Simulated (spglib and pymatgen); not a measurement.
Simulated powder pattern, Cu Kα1, λ = 1.54056 Å (kinematic, ideal powder, no thermal factors, no anomalous dispersion; the 14 strongest lines at most, above 1 %, up to 2θ = 90°):

| 2θ (°) | I/Imax (%) |
|---|---|
| 16.73 | 9.5 |
| 23.75 | 4.0 |
| 29.19 | 2.4 |
| 33.84 | 100 |
| 37.97 | 9.4 |
| 41.76 | 4.4 |
| 45.28 | 8.5 |
| 48.60 | 24 |
| 60.54 | 48 |
| 63.29 | 2.2 |
| 71.19 | 11 |
| 76.24 | 2.2 |
| 78.73 | 2.2 |
| 81.19 | 16 |

To which candidate does the pattern belong?
A) NdFe3(BO3)4, R32, hexagonal axes (No. 155), a = b = 9.6888 Å, c = 7.7248 Å, α = β = 90.00°, γ = 120.00°
B) NdFe4(CuO4)3, Im-3 (No. 204), a = b = c = 7.4866 Å, α = β = γ = 90.00°
C) Sr2Nd(FeO3)3, C2/c (No. 15), a = 9.5731 Å, b = 5.5776 Å, c = 13.4906 Å, α = γ = 90.00°, β = 90.02°

B, NdFe4(CuO4)3, Im-3 (No. 204), a = b = c = 7.4866 Å, α = β = γ = 90.00°

Other candidates: Sr2Nd(FeO3)3, DFT-relaxed, Materials Project mp-1218798; NdFe3(BO3)4, DFT-relaxed, Materials Project mp-18936.

The structure is the DFT-relaxed one (GGA, GGA+U or r2SCAN) of Materials Project entry mp-1189790. Worked out with spglib and pymatgen to 0.01 Å.
